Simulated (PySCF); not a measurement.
Gas-phase reaction: 2 AlH(CH3)2 ⇌ 2 AlH3 + C4H8 (trans-2-butene)

Energies from PySCF, thermal terms from the rigid-rotor harmonic-oscillator model, ideal gas at 1 bar. † marks an energy on the PBE0/def2-TZVP geometry and frequencies; other levels use their own. CCSD(T) freezes the core. 6-31G* has spherical d functions here. All species are closed-shell singlets. Methyl groups turn as free rotors in AlH(CH3)2. AlH(CH3)2, AlH3: computed as isolated molecules; such fragments, hydroxides, amides, oligomers or adducts are transient or little studied in the gas. CCSD(T) isn't extrapolated to the basis-set limit. The harmonic model lacks anharmonicity and excited electronic states, which grow with temperature; levels with a mode under 35 cm⁻¹ are left out. Internal rotation in C4H8 (trans-2-butene) is treated as a harmonic vibration of one conformer, which makes the entropy rough.

| level | ΔE electronic, kJ | ΔH°(298 K), kJ | ΔS°(298 K), J/K | ΔG°(600 K), kJ |
|---|---|---|---|---|
| BLYP/def2-TZVP† | 235 | 215 | 85 | 165 |
| CCSD(T)/def2-SVP† | 216 | 196 | 85 | 145 |
| HF/6-31G* | 198 | 177 | 87 | 126 |
| HF/def2-TZVP† | 206 | 186 | 85 | 136 |
| M06-2X/def2-TZVP† | 288 | 268 | 85 | 217 |
| PBE/def2-TZVP† | 265 | 245 | 85 | 194 |
| PBE0/def2-QZVP† | 275 | 255 | 85 | 204 |
| PBE0/def2-SVP† | 258 | 238 | 85 | 188 |
| r2SCAN/def2-TZVP† | 278 | 258 | 85 | 207 |
| LDA/def2-TZVP† | 288 | 268 | 85 | 218 |
| ωB97M-V/def2-TZVP† | 266 | 246 | 85 | 196 |
ΔH° is lowest at HF/6-31G* and highest at LDA/def2-TZVP†. No reference value is set beside these.
